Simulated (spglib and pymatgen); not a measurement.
Simulated powder pattern, Fe Kα, λ = 1.93735 Å (kinematic, ideal powder, no thermal factors, no anomalous dispersion; the 14 strongest lines at most, above 1 %, up to 2θ = 90°):

| 2θ (°) | I/Imax (%) |
|---|---|
| 25.82 | 17 |
| 32.86 | 45 |
| 35.97 | 10 |
| 36.83 | 50 |
| 40.59 | 100 |
| 41.37 | 15 |
| 48.73 | 13 |
| 56.05 | 10 |
| 57.28 | 16 |
| 59.94 | 18 |
| 62.62 | 17 |
| 65.79 | 11 |
| 68.89 | 17 |
| 76.28 | 13 |

Q: To which candidate does the pattern belong?
(A) MnTl2SnTe4, I-42m (No. 121), a = b = 8.6794 Å, c = 7.1009 Å, α = β = γ = 90.00°
(B) Tl2CdSnTe4, I-42m (No. 121), a = b = 8.6720 Å, c = 7.3018 Å, α = β = γ = 90.00°
(C) Tl2CdGeTe4, I-42m (No. 121), a = b = 8.6166 Å, c = 7.1863 Å, α = β = γ = 90.00°
(D) CdCu2SnTe4, I-42m (No. 121), a = b = 6.2866 Å, c = 12.5284 Å, α = β = γ = 90.00°

A: B, Tl2CdSnTe4, I-42m (No. 121), a = b = 8.6720 Å, c = 7.3018 Å, α = β = γ = 90.00°

Other candidates: MnTl2SnTe4, DFT-relaxed, Materials Project mp-569859; Tl2CdGeTe4, DFT-relaxed, Materials Project mp-568890; CdCu2SnTe4, DFT-relaxed, Materials Project mp-1091413.

Coordinates from mp-570076 of the Materials Project (computed, not measured). By spglib and pymatgen, symprec 0.01 Å.
